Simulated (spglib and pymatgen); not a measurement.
# SiO2: a form to analyse

```cif
data_O8Si4
_chemical_formula_sum 'Si4 O8'
_space_group_name_H-M_alt 'P6322'
_space_group_IT_number 182
_space_group_name_Hall 'P 6c 2c'
_cell_length_a 5.06907
_cell_length_b 5.06907
_cell_length_c 8.55849
_cell_angle_alpha 90.000
_cell_angle_beta 90.000
_cell_angle_gamma 120.000
loop_
_atom_site_label
_atom_site_type_symbol
_atom_site_symmetry_multiplicity
_atom_site_Wyckoff_symbol
_atom_site_fract_x
_atom_site_fract_y
_atom_site_fract_z
_atom_site_occupancy
Si1 Si 4 f 0.33333 0.66667 0.06287 1
O1 O 6 g 0.00000 0.42126 0.00000 1
O2 O 2 c 0.33333 0.66667 0.25000 1
```

Problem. Compute the powder pattern for Cu Kα radiation (λ = 1.54184 Å).

Solution. Simulated powder pattern, Cu Kα, λ = 1.54184 Å (kinematic, ideal powder, no thermal factors, no anomalous dispersion; the 30 strongest lines at most, above 1 %, up to 2θ = 90°):

```tsv
2θ (°)	I/Imax (%)	hkl
20.23	100	(1 0 -1 0)
20.76	69	(0002)
22.77	67	(1 0 -1 1)
29.14	18	(1 0 -1 2)
35.42	24	(1 1 -2 0)
36.99	13	(1 1 -2 1)
37.60	14	(1 0 -1 3)
42.24	6.5	(0004)
42.52	10	(2 0 -2 1)
46.50	2.9	(2 0 -2 2)
47.26	2.5	(1 0 -1 4)
48.02	4.9	(1 1 -2 3)
52.61	5.6	(2 0 -2 3)
55.37	7.5	(2 1 -3 0)
56.49	11	(2 1 -3 1)
57.82	13	(1 0 -1 5)
59.78	2.5	(2 1 -3 2)
63.58	9.4	(3 0 -3 0)
65.03	8.1	(2 1 -3 3)
67.67	3.4	(3 0 -3 2)
69.66	6.9	(2 0 -2 5)
74.94	5.4	(2 2 -4 0)
76.66	7.6	(1 1 -2 6)
78.57	4.0	(3 1 -4 0)
78.76	2.1	(2 2 -4 2)
79.52	5.0	(3 1 -4 1)
80.26	3.8	(2 0 -2 6)
80.64	9.8	(2 1 -3 5)
82.34	2.5	(3 1 -4 2)
87.01	5.0	(3 1 -4 3)
```

Coordinates from mp-559091 of the Materials Project (computed, not measured). Worked out with spglib and pymatgen to 0.01 Å.
